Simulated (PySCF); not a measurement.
Gas-phase reaction: 3 CH4 + 2 C3H6 (cyclic) = 3 C3H8

Energies from PySCF, thermal terms from the rigid-rotor harmonic-oscillator model, ideal gas at 1 bar. The comparison is the NASA 1993 polynomial table, which mixes measured and estimated data. † marks an energy on the PBE0/def2-TZVP geometry and frequencies; other levels use their own. 6-31G* has spherical d functions here. All species are closed-shell singlets. B3LYP is the form with VWN-RPA correlation. The harmonic model lacks anharmonicity and excited electronic states, which grow with temperature; levels with a mode under 35 cm⁻¹ are left out. Internal rotation in C3H8 is treated as a harmonic vibration of one conformer, which makes the entropy rough.

ΔH° and ΔS° at 298 K: table -197 kJ, -223 J/K; B3LYP/6-31G* -204 kJ, -228 J/K; B3LYP/def2-TZVP† -178 kJ, -227 J/K; BLYP/def2-TZVP† -162 kJ, -227 J/K.

Task: With the heat capacities included, give log10 K at 500, 1200, 1400, 1600, 2000 K for each.

Result: 
| T (K) | table | B3LYP/6-31G* | B3LYP/def2-TZVP† | BLYP/def2-TZVP† |
|---|---|---|---|---|
| 500 | 8.9 | 9.4 | 6.8 | 5.0 |
| 1200 | -2.8 | -2.8 | -3.8 | -4.5 |
| 1400 | -4.0 | -3.9 | -4.8 | -5.4 |
| 1600 | -4.8 | -4.8 | -5.5 | -6.1 |
| 2000 | -6.1 | -5.9 | -6.5 | -6.9 |
Ten kJ in ΔG° is worth 1.04 decades in K at 500 K and 0.26 at 2000 K. Holding ΔH° and ΔS° at their 298 K values would give -6.5 (table), -6.6 (B3LYP/6-31G*), -7.2 (B3LYP/def2-TZVP†) at 2000 K.
